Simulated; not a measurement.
**Mo(100) / 1 layer Ta(100) / Mo(100): resistance against film thickness**

Wanted: interface resistance and thickness dependence for Mo(100) / 1 layer Ta(100) / Mo(100).

Calculated with an electronic-structure code; plane-wave DFT, LDA, PAW files; ballistic transport by layer matching (Landauer), zero bias.

Most raw output is cut from this account.

### 1. The structure

The cell holds 11 atoms: 10 Mo and 1 Ta. Cell: a = 3.147 Å, b = 3.147 Å, c = 17.694 Å, α = 84.9°, β = 84.9°, γ = 90.0°. It derives from Mo and Ta. Regions: lead, 10 atoms (10 Mo); films, 1 atom (1 Ta). The structure is stacked along c, and the current runs across the ab planes.

### 2. With 1 layer

The film is laid into the lead at the lead's in-plane lattice, and the cell closes on the lead's own image. The mesh across the current, 24×24, is finer than the density's, because channels open and close sharply across the zone. Energies from -1 to 1 eV in steps of 0.036 eV cover the slope of the Fermi function at 300 K, so the program can form a conductance.

Contents of input.yaml:

```yaml
crystal:
  lattice:
    - [3.147, 0.0, 0.0]
    - [0.0, 3.147, 0.0]
    - [1.5735, 1.5735, 17.5535643283]
  atoms:
    - { symbol: Mo, position: [0.9775900215, 0.9775900215, 0.0448199571] }
    - { symbol: Mo, position: [0.4327700644, 0.4327700644, 0.1344598713] }
    - { symbol: Mo, position: [0.8879501073, 0.8879501073, 0.2240997855] }
    - { symbol: Mo, position: [0.3431301502, 0.3431301502, 0.3137396996] }
    - { symbol: Mo, position: [0.7983101931, 0.7983101931, 0.4033796138] }
    - { symbol: Ta, position: [0.25, 0.25, 0.5] }
    - { symbol: Mo, position: [0.7016898069, 0.7016898069, 0.5966203862] }
    - { symbol: Mo, position: [0.1568698498, 0.1568698498, 0.6862603004] }
    - { symbol: Mo, position: [0.6120498927, 0.6120498927, 0.7759002145] }
    - { symbol: Mo, position: [0.0672299356, 0.0672299356, 0.8655401287] }
    - { symbol: Mo, position: [0.5224099785, 0.5224099785, 0.9551800429] }
kpoints:
  mp_grid: { grid: [12, 12, 3] }
hamiltonian:
  xc: lda
scf:
  occupations: { method: fermi_dirac, width: 0.1 }
output:
  transmission: { leads: [[0, 1]], kmesh: [24, 24], e_range: [-1.0, 1.0], de: 0.036 }
  write_potential: true
  write_density: true
  volumetric_format: npy
  elf: true
```

The run is started by

```sh
> dft run input.yaml --threads 4 --pin off --max-ram 8192MiB --backend cpu --events-out ev --progress --plain --runs-dir out
```

Elapsed: 3.2 min, on 4 threads of AMD EPYC 9R45, shared host; peak memory 1.6 GiB.

Numbers from this step:

```yaml
free_energy: -58111.6029 eV
energy_at_zero_smearing: -58111.5044 eV
fermi_energy: 20.61 eV
cell_area: 9.904 Å²
step_of_the_lead_s_potential: 11.5 meV
ballistic_conductance_of_the_lead: 1.29e15 S/m²
estimated_errors_of_the_lead_s_conductance: 0, 6.5, 0.9 % (band edges, k-mesh, distance from neutral)
lead_conductance_per_cell: 1.653 G₀
conductance_of_the_junction: 9.14e14 S/m²
junction_conductance_per_cell: 1.168 G₀
estimated_errors_of_the_junction_s_conductance: 0.2, 0, 6.1, 1.8, 0.2 % (energy step, band edges, k-mesh, leads' steps, distance from neutral)
area_resistance_that_the_stack_adds_contact_term_taken_off_spin_by_spin: 0.3206 fΩ m²
```

Per spin. Transmission, zone mean against energy, zero at the Fermi level:

```csv
energy (eV),"transmission, zone mean"
-1.000,1.47
-0.964,1.46
-0.892,1.45
-0.856,1.41
-0.784,1.35
-0.748,1.34
-0.676,1.30
-0.640,1.29
-0.568,1.29
-0.532,1.28
-0.460,1.22
-0.424,1.23
-0.352,1.22
-0.316,1.19
-0.244,1.18
-0.208,1.17
-0.136,1.16
-0.100,1.17
-0.028,1.17
0.008,1.17
0.080,1.17
0.116,1.17
0.188,1.20
0.224,1.23
0.296,1.19
0.332,1.23
0.404,1.29
0.440,1.33
0.512,1.40
0.548,1.46
0.620,1.45
0.656,1.49
0.728,1.52
0.764,1.52
0.836,1.55
0.872,1.59
0.944,1.62
0.980,1.63
```

Per spin. The open channels, zone mean, lead by energy, zero at the Fermi level:

```csv
energy (eV),"open channels, zone mean, lead"
-1.000,1.80
-0.928,1.75
-0.856,1.75
-0.784,1.65
-0.712,1.64
-0.676,1.61
-0.604,1.58
-0.532,1.64
-0.460,1.59
-0.388,1.58
-0.316,1.59
-0.244,1.57
-0.172,1.58
-0.100,1.62
-0.028,1.64
0.008,1.65
0.080,1.69
0.152,1.70
0.224,1.97
0.296,2.16
0.368,2.16
0.440,2.20
0.512,2.32
0.584,2.52
0.656,2.50
0.692,2.51
0.764,2.55
0.836,2.66
0.908,2.71
0.980,2.77
```

Transmission over k1 and k2. At 0.0080 eV from the Fermi level.

Ten even steps from '_' (0.00) to '@' (3.89):
```
++++++::________++++##@@%%@@##++++________::++++
++++::::__________++##########++__________::::++
==::::______________**@@@@@@**______________::::
____________________--++++++--__________________
__________________::--++++++--::________________
________________::::--==--==--::::______________
______________::::--==------==--::::____________
++++________::::------------------::::________++
++++++____::::------==========------::::____++++
######**------==--==++==++==++==--==------**####
@@@@##@@++++==----====******====----==++++@@##@@
@@%%##@@++++------==++******++==------++++@@##%%
@@@@##@@++++==----====******====----==++++@@##@@
######**------==--==++==++==++==--==------**####
++++++____::::------==========------::::____++++
++++________::::------------------::::________++
______________::::--==------==--::::____________
________________::::--==--==--::::______________
__________________::--++++++--::________________
____________________--++++++--__________________
==::::______________**@@@@@@**______________::::
++++::::__________++##########++__________::::++
++++++::________++++##@@%%@@##++++________::++++
==++++==________++++##@@@@@@##++++________==++++
```
Columns: k1 (b1) from -0.5 to 0.458; rows upwards: k2 (b2) from -0.5 to 0.458.

Open channels over k1 and k2. At 0.0080 eV from the Fermi level.

Values, 12 rows by 16 columns, each cell a mean:
```
2.00 1.67 0.67 0.00 0.00 0.67 3.67 4.00 4.00 4.00 2.67 0.33 0.00 0.00 1.17 1.83
0.83 0.50 0.33 0.00 0.00 0.00 1.50 3.17 3.83 2.83 0.67 0.00 0.00 0.00 0.50 0.50
0.00 0.00 0.00 0.00 0.00 0.33 1.83 2.50 2.50 2.50 1.17 0.17 0.00 0.00 0.00 0.00
1.00 0.33 0.00 0.00 0.67 1.33 2.00 2.00 2.00 2.00 1.83 1.17 0.33 0.00 0.00 0.67
4.00 3.67 1.83 1.83 2.00 2.00 3.33 3.33 3.67 3.67 2.67 2.00 2.00 1.67 2.50 3.83
4.00 4.00 4.00 3.00 2.00 2.00 3.67 3.67 4.00 3.33 3.33 2.00 2.33 3.00 4.33 4.00
4.00 4.00 3.17 2.83 2.00 2.00 3.67 3.00 3.67 3.00 3.33 2.00 2.33 2.67 3.67 4.00
3.00 2.00 0.50 0.50 1.50 1.83 2.33 3.00 3.00 3.00 2.00 1.67 1.17 0.50 0.83 2.50
0.00 0.00 0.00 0.00 0.17 0.83 2.00 2.00 2.00 2.00 1.67 0.67 0.00 0.00 0.00 0.00
0.00 0.00 0.00 0.00 0.00 0.00 1.50 2.83 3.00 2.67 0.67 0.00 0.00 0.00 0.00 0.00
1.83 1.17 0.67 0.00 0.00 0.00 2.50 3.83 4.33 3.67 1.33 0.00 0.00 0.00 1.00 1.33
2.00 2.00 1.00 0.00 0.00 1.33 4.00 4.00 4.00 4.00 3.33 0.67 0.00 0.00 1.67 2.00
```
Columns: k1 (b1) from -0.5 to 0.458; rows upwards: k2 (b2) from -0.5 to 0.458.

ELF in the ca plane at fractional y = 0.067, with atoms of Mo within 0.2 Å of it. It is the smooth field of the valence electrons, not physical close to the nuclei.

Ten even steps from '0' (0.16) to '9' (0.73), each cell a mean:
```
69992231599514422321211122222244134238982130
27861341488514422331344431013101334311221342
20012222233222222221333331013434432442124433
43233101211211112112111122122101333443245323
32232001344312212332267413322442134310013433
11112112222212222441389712414999224137741343
49851332121121112332279712414989402069792131
79892231487322222112124213423999313068493020
```
Columns run along c (17.7 Å), rows up along a (3.1 Å). Atoms in or near the plane, at fractional coordinates: Mo at (0.87, 0.07).

Valence density in the ca plane at fractional y = 0.067, with atoms of Mo within 0.2 Å of it. It is the smooth field of the valence electrons, not physical close to the nuclei.

Ten even steps from '0' (0.2 e/Å³) to '9' (6.5 e/Å³), each cell a mean:
```
27840000255200000100000000000011000014640000
03420000133100000110000000000000000000100000
00000000001000000000000000000000000000000000
00000000000000000000000000000000000000000000
00000000000000100000022100000110000000000000
00000000000000100000134200001574100013310000
14410000000000000000024200001797100028961000
38940000132100000000001000001475100028971000
```
Columns run along c (17.7 Å), rows up along a (3.1 Å). Atoms in or near the plane, at fractional coordinates: Mo at (0.87, 0.07).

Electrostatic potential energy in the ca plane at fractional y = 0.067, with atoms of Mo within 0.2 Å of it. With pseudopotentials it is smooth inside the atoms' cores, unlike the true potential.

Values in eV, 5 rows by 16 columns, each cell a mean:
```
-29  -7  17 -26   8  18   1  18  18  19  13   7  21  -9  -7  19
 10  14  18   2  14  17   6  18  20  17  20  21  21  19  19  21
 21  20  17  20  14  10  19  10   7  19  13  12  21  18  20  21
  5  15  18  18  13   6  21   0 -11  20 -14 -21  19 -12  -2  20
-34  -5  18  -6  14  16  16   9   0  20 -14 -28  18 -32 -25  18
```
Columns run along c (17.7 Å; values clipped at the 3rd and 97th percentile), rows up along a (3.1 Å). Atoms in or near the plane, at fractional coordinates: Mo at (0.87, 0.07).

The lead's potential steps by 12 meV from period to period, small in itself. The program estimates the junction's conductance to 6.1 % from the k-mesh, 0.2 % from the leads' distance from neutral and 1.8 % from their steps.

By hand: 1/G − 1/G_lead = 1/0.9141 − 1/1.293 = 0.321 fΩ m² with G in 10¹⁵ S/m².

### 3. With 3 layers, k-mesh 12×12×2, film layers 3

The stack now holds 3 film layers; the k-mesh follows the cell, and the energies span -0.27 to 0.27 eV.

System of this step: Mo(100) / 3 layers Ta(100) / Mo(100). The cell holds 13 atoms: 10 Mo and 3 Ta. Cell: a = 3.147 Å, b = 3.147 Å, c = 21.307 Å, α = 85.8°, β = 85.8°, γ = 90.0°. It derives from Mo and Ta. Regions: lead, 10 atoms (10 Mo); films, 3 atoms (3 Ta). The structure is stacked along c, and the current runs across the ab planes.

Contents of input.yaml:

```yaml
crystal:
  lattice:
    - [3.147, 0.0, 0.0]
    - [0.0, 3.147, 0.0]
    - [1.5735, 1.5735, 21.1906929849]
  atoms:
    - { symbol: Mo, position: [0.9814364259, 0.9814364259, 0.0371271483] }
    - { symbol: Mo, position: [0.4443092776, 0.4443092776, 0.1113814448] }
    - { symbol: Mo, position: [0.9071821294, 0.9071821294, 0.1856357413] }
    - { symbol: Mo, position: [0.3700549811, 0.3700549811, 0.2598900378] }
    - { symbol: Mo, position: [0.8329278329, 0.8329278329, 0.3341443343] }
    - { symbol: Ta, position: [0.2929095058, 0.2929095058, 0.4141809883] }
    - { symbol: Ta, position: [0.75, 0.75, 0.5] }
    - { symbol: Ta, position: [0.2070904942, 0.2070904942, 0.5858190117] }
    - { symbol: Mo, position: [0.6670721671, 0.6670721671, 0.6658556657] }
    - { symbol: Mo, position: [0.1299450189, 0.1299450189, 0.7401099622] }
    - { symbol: Mo, position: [0.5928178706, 0.5928178706, 0.8143642587] }
    - { symbol: Mo, position: [0.0556907224, 0.0556907224, 0.8886185552] }
    - { symbol: Mo, position: [0.5185635741, 0.5185635741, 0.9628728517] }
kpoints:
  mp_grid: { grid: [12, 12, 2] }
hamiltonian:
  xc: lda
scf:
  occupations: { method: fermi_dirac, width: 0.1 }
output:
  transmission:
    leads: [[0, 1]]
    kmesh: [24, 24]
    e_range: [-0.27, 0.27]
    de: 0.036
  write_potential: true
  write_density: true
  volumetric_format: npy
```

Wall time 64 s (4 threads); peak memory 1.7 GiB.

This step gave:

| Quantity | Value |
| --- | --- |
| free energy | -77476.7830 eV |
| energy at zero smearing | -77476.6539 eV |
| Fermi energy | 20.20 eV |
| step of the lead's potential | 8.5 meV |
| estimated errors of the lead's conductance | 0, 6.4, 1.1 % (band edges, k-mesh, distance from neutral) |
| lead conductance per cell | 1.649 G₀ |
| conductance of the junction | 6.24e14 S/m² |
| junction conductance per cell | 0.7972 G₀ |
| estimated errors of the junction's conductance | 0.2, 0.3, 8.6, 2.2, 0.3 % (energy step, band edges, k-mesh, leads' steps, distance from neutral) |
| area resistance that the stack adds (contact term taken off, spin by spin) | 0.8282 fΩ m² |

Per spin. The transmission, zone mean by energy, zero at the Fermi level:

```csv
energy (eV),"transmission, zone mean"
-0.270,0.802
-0.234,0.785
-0.198,0.777
-0.162,0.776
-0.126,0.790
-0.090,0.791
-0.054,0.793
-0.018,0.795
0.018,0.797
0.054,0.806
0.090,0.799
0.126,0.800
0.162,0.792
0.198,0.798
0.234,0.800
0.270,0.789
```

The conductance of the junction is 6.2e14 S/m², 32 % under the 9.1e14 S/m² of the last finished run.

### 4. With 5 layers, k-mesh 12×12×1, film layers 5

The stack now holds 5 film layers; the k-mesh follows the cell, and the energies span -0.27 to 0.27 eV.

System of this step: Mo(100) / 5 layers Ta(100) / Mo(100). The cell holds 15 atoms: 10 Mo and 5 Ta. Cell: a = 3.147 Å, b = 3.147 Å, c = 24.927 Å, α = 86.4°, β = 86.4°, γ = 90.0°. It derives from Mo and Ta. Regions: lead, 10 atoms (10 Mo); films, 5 atoms (5 Ta). The structure is stacked along c, and the current runs across the ab planes.

Contents of input.yaml:

```yaml
crystal:
  lattice:
    - [3.147, 0.0, 0.0]
    - [0.0, 3.147, 0.0]
    - [1.5735, 1.5735, 24.8278216414]
  atoms:
    - { symbol: Mo, position: [0.9841558794, 0.9841558794, 0.0316882412] }
    - { symbol: Mo, position: [0.4524676382, 0.4524676382, 0.0950647235] }
    - { symbol: Mo, position: [0.9207793971, 0.9207793971, 0.1584412059] }
    - { symbol: Mo, position: [0.3890911559, 0.3890911559, 0.2218176882] }
    - { symbol: Mo, position: [0.8574029147, 0.8574029147, 0.2851941706] }
    - { symbol: Ta, position: [0.3232470353, 0.3232470353, 0.3535059294] }
    - { symbol: Ta, position: [0.7866235177, 0.7866235177, 0.4267529647] }
    - { symbol: Ta, position: [0.25, 0.25, 0.5] }
    - { symbol: Ta, position: [0.7133764823, 0.7133764823, 0.5732470353] }
    - { symbol: Ta, position: [0.1767529647, 0.1767529647, 0.6464940706] }
    - { symbol: Mo, position: [0.6425970853, 0.6425970853, 0.7148058294] }
    - { symbol: Mo, position: [0.1109088441, 0.1109088441, 0.7781823118] }
    - { symbol: Mo, position: [0.5792206029, 0.5792206029, 0.8415587941] }
    - { symbol: Mo, position: [0.0475323618, 0.0475323618, 0.9049352765] }
    - { symbol: Mo, position: [0.5158441206, 0.5158441206, 0.9683117588] }
kpoints:
  mp_grid: { grid: [12, 12, 1] }
hamiltonian:
  xc: lda
scf:
  occupations: { method: fermi_dirac, width: 0.1 }
output:
  transmission:
    leads: [[0, 1]]
    kmesh: [24, 24]
    e_range: [-0.27, 0.27]
    de: 0.036
  write_potential: true
  write_density: true
  volumetric_format: npy
```

It took 72 s on 4 threads; peak memory 1.5 GiB.

This step gave:

```yaml
free_energy: -96841.8517 eV
energy_at_zero_smearing: -96841.6866 eV
fermi_energy: 19.94 eV
step_of_the_lead_s_potential: 8.3 meV
estimated_errors_of_the_lead_s_conductance: 0, 6.5, 0.8 % (band edges, k-mesh, distance from neutral)
lead_conductance_per_cell: 1.653 G₀
conductance_of_the_junction: 6.42e14 S/m²
junction_conductance_per_cell: 0.8203 G₀
estimated_errors_of_the_junction_s_conductance: 0.3, 0, 9.7, 3.9, 0.2 % (energy step, band edges, k-mesh, leads' steps, distance from neutral)
area_resistance_that_the_stack_adds_contact_term_taken_off_spin_by_spin: 0.7848 fΩ m²
```

Per spin. Transmission, zone mean against energy, zero at the Fermi level:

```csv
energy (eV),"transmission, zone mean"
-0.270,0.802
-0.234,0.804
-0.198,0.800
-0.162,0.796
-0.126,0.806
-0.090,0.811
-0.054,0.809
-0.018,0.824
0.018,0.818
0.054,0.830
0.090,0.811
0.126,0.804
0.162,0.782
0.198,0.788
0.234,0.762
0.270,0.735
```

The conductance of the junction is 6.4e14 S/m², 2.9 % over the 6.2e14 S/m² of the last finished run, within the error estimates, leads' steps apart, of 8.6 and 9.7 %.

### 5. With 7 layers, k-mesh 12×12×1, film layers 7

The stack now holds 7 film layers; the k-mesh follows the cell, and the energies span -0.27 to 0.27 eV.

System of this step: Mo(100) / 7 layers Ta(100) / Mo(100). The cell holds 17 atoms: 10 Mo and 7 Ta. Its edges and angles: a = 3.147 Å, b = 3.147 Å, c = 28.552 Å, α = 86.8°, β = 86.8°, γ = 90.0°. It derives from Mo and Ta. Regions: lead, 10 atoms (10 Mo); films, 7 atoms (7 Ta). The structure is stacked along c, and the current runs across the ab planes.

Contents of input.yaml:

```yaml
crystal:
  lattice:
    - [3.147, 0.0, 0.0]
    - [0.0, 3.147, 0.0]
    - [1.5735, 1.5735, 28.464950298]
  atoms:
    - { symbol: Mo, position: [0.9861803728, 0.9861803728, 0.0276392543] }
    - { symbol: Mo, position: [0.4585411185, 0.4585411185, 0.0829177629] }
    - { symbol: Mo, position: [0.9309018642, 0.9309018642, 0.1381962715] }
    - { symbol: Mo, position: [0.4032626099, 0.4032626099, 0.1934747801] }
    - { symbol: Mo, position: [0.8756233556, 0.8756233556, 0.2487532887] }
    - { symbol: Ta, position: [0.3458317673, 0.3458317673, 0.3083364655] }
    - { symbol: Ta, position: [0.8138878448, 0.8138878448, 0.3722243103] }
    - { symbol: Ta, position: [0.2819439224, 0.2819439224, 0.4361121552] }
    - { symbol: Ta, position: [0.75, 0.75, 0.5] }
    - { symbol: Ta, position: [0.2180560776, 0.2180560776, 0.5638878448] }
    - { symbol: Ta, position: [0.6861121552, 0.6861121552, 0.6277756897] }
    - { symbol: Ta, position: [0.1541682327, 0.1541682327, 0.6916635345] }
    - { symbol: Mo, position: [0.6243766444, 0.6243766444, 0.7512467113] }
    - { symbol: Mo, position: [0.0967373901, 0.0967373901, 0.8065252199] }
    - { symbol: Mo, position: [0.5690981358, 0.5690981358, 0.8618037285] }
    - { symbol: Mo, position: [0.0414588815, 0.0414588815, 0.9170822371] }
    - { symbol: Mo, position: [0.5138196272, 0.5138196272, 0.9723607457] }
kpoints:
  mp_grid: { grid: [12, 12, 1] }
hamiltonian:
  xc: lda
scf:
  occupations: { method: fermi_dirac, width: 0.1 }
output:
  transmission:
    leads: [[0, 1]]
    kmesh: [24, 24]
    e_range: [-0.27, 0.27]
    de: 0.036
  write_potential: true
  write_density: true
  volumetric_format: npy
```

The job ended after 1.7 min (4 threads; peak memory 1.9 GiB).

This step gave:

- free energy: -116206.8990 eV
- energy at zero smearing: -116206.6880 eV
- Fermi energy: 19.74 eV
- step of the lead's potential: 8.7 meV
- estimated errors of the lead's conductance: 0, 6.4, 1 % (band edges, k-mesh, distance from neutral)
- lead conductance per cell: 1.650 G₀
- conductance of the junction: 6.20e14 S/m²
- junction conductance per cell: 0.7921 G₀
- estimated errors of the junction's conductance: 0.3, 0, 9.1, 4.9, 0.7 % (energy step, band edges, k-mesh, leads' steps, distance from neutral)
- area resistance that the stack adds (contact term taken off, spin by spin): 0.8389 fΩ m²

Per spin. Transmission, zone mean against energy, zero at the Fermi level:

```csv
energy (eV),"transmission, zone mean"
-0.270,0.745
-0.234,0.745
-0.198,0.760
-0.162,0.746
-0.126,0.787
-0.090,0.792
-0.054,0.782
-0.018,0.779
0.018,0.793
0.054,0.819
0.090,0.799
0.126,0.805
0.162,0.824
0.198,0.808
0.234,0.791
0.270,0.765
```

The conductance of the junction is 6.2e14 S/m², 3.4 % under the 6.4e14 S/m² of the last finished run, within the error estimates, leads' steps apart, of 9.7 and 9.1 %.

(Part 1 of 2 ends here.)

[Logs are printed without paths, hosts, clocks, repeated set-up lines and the standing remarks that a program may print on its own settings, such as how far it seeks lower states.]

[Hosts, paths, dates, database ids (printed as entryN), source tags and the programs' standing remarks are cut or masked in the printed files.]
